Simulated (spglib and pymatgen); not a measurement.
**HfMnGe: one structure**

The cell below is in an arbitrary setting: basis, origin, orientation and order of atoms are not standard.

```
CELL_PARAMETERS angstrom
     -2.10585     0.70772     6.36736
      0.34224    -1.93713     7.47097
      5.44408     1.82459     5.16893
ATOMIC_POSITIONS crystal
  Ge 0.46225 0.77358 0.88378
  Ge 0.79558 0.10692 0.55045
  Ge 0.62891 0.94025 0.21712
  Hf 0.21632 0.94025 0.21712
  Hf 0.62891 0.35284 0.80453
  Hf 0.04150 0.52766 0.62971
  Mn 0.88105 0.68811 0.96926
  Mn 0.12891 0.19239 0.46498
  Mn 0.37677 0.44025 0.21712
```

**Question.** What is the symmetry of this crystal? Give space group, standard cell and sites.

**Answer.** Hexagonal, point group -6m2, Pearson symbol hP9; the primitive cell holds 9 atoms. Sites, in one of the equivalent choices of origin:

Space group P-62m (No. 189); a = 6.7438 Å, b = 6.7438 Å, c = 3.7691 Å, α = 90.00°, β = 90.00°, γ = 120.00°

```csv
atom,site,symmetry,x,y,z
Hf,3g,m2m,0.5874,0.5874,0.5000
Mn,3f,m2m,0.2479,0.2479,0.0000
Ge,2c,-6..,0.3333,0.6667,0.0000
Ge,1b,-62m,0.0000,0.0000,0.5000
```

Coordinates from mp-1080769 of the Materials Project (computed, not measured). Analysis: spglib and pymatgen, 0.01 Å.
